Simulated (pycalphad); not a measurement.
## Effect of Mg content in Mn-Mg

Computed with pycalphad from the COST 507 light-alloy database (1999), at 1 atm. No gas phase is included, though pure Mg would boil below 1515 K. The data set is of 1999 and partly superseded. Phase fractions are per mole of atoms.

```tsv
alloy	liquidus (K)	first solid	solidus (K)	phases at 600 K
Mn-0.1152Mg (wt.%)	1515	BCC_A2	924	CBCC_A12 1.00, HCP_A3 under 0.01
Mn-0.2307Mg (wt.%)	1512	BCC_A2	924	CBCC_A12 0.99, HCP_A3 0.01
Mn-0.4628Mg (wt.%)	1505	BCC_A2	924	CBCC_A12 0.99, HCP_A3 0.01
Mn-0.6962Mg (wt.%)	1498	BCC_A2	924	CBCC_A12 0.98, HCP_A3 0.02
Mn-1.405Mg (wt.%)	1479	BCC_A2	924	CBCC_A12 0.97, HCP_A3 0.03
Mn-1.884Mg (wt.%)	1468	BCC_A2	924	CBCC_A12 0.96, HCP_A3 0.04
```

BCC_A2 is bcc; HCP_A3 is hcp; CBCC_A12 is α-Mn.
